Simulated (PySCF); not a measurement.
Gas-phase reaction: GeH2Cl2 + 3 HF ⇌ GeH3 + 2 HCl + 3 F

Method: PySCF energies plus ideal-gas RRHO corrections (1 bar). † marks an energy on the PBE0/def2-TZVP geometry and frequencies. CCSD(T) freezes the core. Open shells (unrestricted): GeH3 (multiplicity 2), F (multiplicity 2, electronic degeneracy 6); the rest are closed-shell singlets. Spin-orbit splitting is ignored; it lowers the true energy and changes the entropy of F. B3LYP is the form with VWN-RPA correlation. Ge: all electrons, no relativistic terms. GeH3: computed as isolated molecules; such fragments, hydroxides, amides, oligomers or adducts are transient or little studied in the gas. CCSD(T) isn't extrapolated to the basis-set limit; its ΔH°(298 K) is 1160.7 kJ in def2-SVP and 1264.8 kJ in def2-TZVPP. The harmonic model lacks anharmonicity and excited electronic states, which grow with temperature; levels with a mode under 35 cm⁻¹ are left out.

ΔH° and ΔS° at 298 K: B3LYP/def2-TZVP† 1238 kJ, 263 J/K; BLYP/def2-TZVP† 1259 kJ, 263 J/K; CCSD(T)/def2-SVP† 1161 kJ, 263 J/K; HF/def2-TZVP† 851 kJ, 263 J/K.

### Question
With the heat capacities included, give log10 K (1 bar) at 500, 600, 1200, 1400, 1600 K from B3LYP/def2-TZVP†, BLYP/def2-TZVP†, CCSD(T)/def2-SVP†, HF/def2-TZVP†.

### Answer
```csv
T (K),B3LYP/def2-TZVP†,BLYP/def2-TZVP†,CCSD(T)/def2-SVP†,HF/def2-TZVP†
500,-115.6,-117.8,-107.5,-75.2
600,-94.0,-95.8,-87.3,-60.3
1200,-40.0,-40.9,-36.6,-23.2
1400,-32.3,-33.0,-29.4,-17.8
1600,-26.4,-27.1,-23.9,-13.8
```
